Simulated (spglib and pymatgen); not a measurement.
## KMn₈O₁₆ structure problem

```cif
data_KMn8O16
_chemical_formula_sum 'K1 Mn8 O16'
_space_group_name_H-M_alt 'P-1'
_space_group_IT_number 2
_space_group_name_Hall '-P 1'
_cell_length_a 5.73126
_cell_length_b 7.07106
_cell_length_c 7.07496
_cell_angle_alpha 87.610
_cell_angle_beta 78.300
_cell_angle_gamma 78.297
loop_
_space_group_symop_operation_xyz
  'x, y, z'
  '-x, -y, -z'
loop_
_atom_site_label
_atom_site_type_symbol
_atom_site_symmetry_multiplicity
_atom_site_Wyckoff_symbol
_atom_site_fract_x
_atom_site_fract_y
_atom_site_fract_z
_atom_site_occupancy
K1 K 1 a 0.00000 0.00000 0.00000 1
Mn1 Mn 2 i 0.57490 0.18200 0.51720 1
Mn2 Mn 2 i 0.07570 0.18210 0.51400 1
Mn3 Mn 2 i 0.16720 0.51370 0.81800 1
Mn4 Mn 2 i 0.33400 0.48290 0.18180 1
O1 O 2 i 0.32580 0.04840 0.64140 1
O2 O 2 i 0.17100 0.95210 0.35740 1
O3 O 2 i 0.65000 0.35870 0.04840 1
O4 O 2 i 0.14680 0.35730 0.04840 1
O5 O 2 i 0.02170 0.62400 0.29210 1
O6 O 2 i 0.52050 0.62150 0.29370 1
O7 O 2 i 0.33190 0.29460 0.37920 1
O8 O 2 i 0.16780 0.70750 0.62380 1
```

### Question
Which lines does a powder of this crystal give with Fe Kα radiation (λ = 1.93735 Å)?

### Answer
Simulated powder pattern, Fe Kα, λ = 1.93735 Å (kinematic, ideal powder, no thermal factors, no anomalous dispersion; the 30 strongest lines at most, above 1 %, up to 2θ = 90°):

| 2θ (°) | d (Å) | I/Imax (%) | hkl |
|---|---|---|---|
| 16.07 | 6.928 | 62 | (001) |
| 16.08 | 6.924 | 62 | (010) |
| 22.81 | 4.899 | 60 | (011) |
| 22.82 | 4.896 | 60 | (0 -1 1) |
| 32.48 | 3.464 | 5.9 | (002) |
| 36.43 | 3.099 | 19 | (012) |
| 36.45 | 3.097 | 100 | (021)+(0 -1 2) |
| 36.46 | 3.096 | 19 | (0 -2 1) |
| 46.59 | 2.449 | 17 | (022) |
| 46.62 | 2.448 | 17 | (0 -2 2) |
| 47.64 | 2.399 | 16 | (212) |
| 47.64 | 2.398 | 28 | (221)+(202) |
| 47.65 | 2.398 | 76 | (-2 0 1)+(2 -1 1) |
| 49.60 | 2.309 | 7.4 | (003) |
| 49.63 | 2.308 | 7.3 | (030) |
| 52.50 | 2.190 | 11 | (0 -1 3)+(031) |
| 53.44 | 2.154 | 10 | (222) |
| 53.46 | 2.154 | 32 | (-2 1 1)+(2 -1 2) |
| 63.94 | 1.830 | 9.2 | (223) |
| 63.95 | 1.829 | 7.5 | (232) |
| 63.97 | 1.829 | 50 | (2 3 -1)+(2 -2 2) |
| 72.77 | 1.633 | 18 | (033) |
| 72.82 | 1.632 | 18 | (0 -3 3) |
| 78.18 | 1.536 | 6.1 | (224) |
| 78.20 | 1.536 | 18 | (242)+(-2 1 3) |
| 78.21 | 1.536 | 12 | (2 -1 4) |
| 78.23 | 1.535 | 24 | (-2 3 1)+(2 2 -3) |
| 78.24 | 1.535 | 6.1 | (2 4 -1) |
| 78.25 | 1.535 | 6.2 | (2 -3 2) |
| 85.07 | 1.433 | 19 | (411) |

Coordinates from mp-1223635 of the Materials Project (computed, not measured). Worked out with spglib and pymatgen to 0.01 Å.
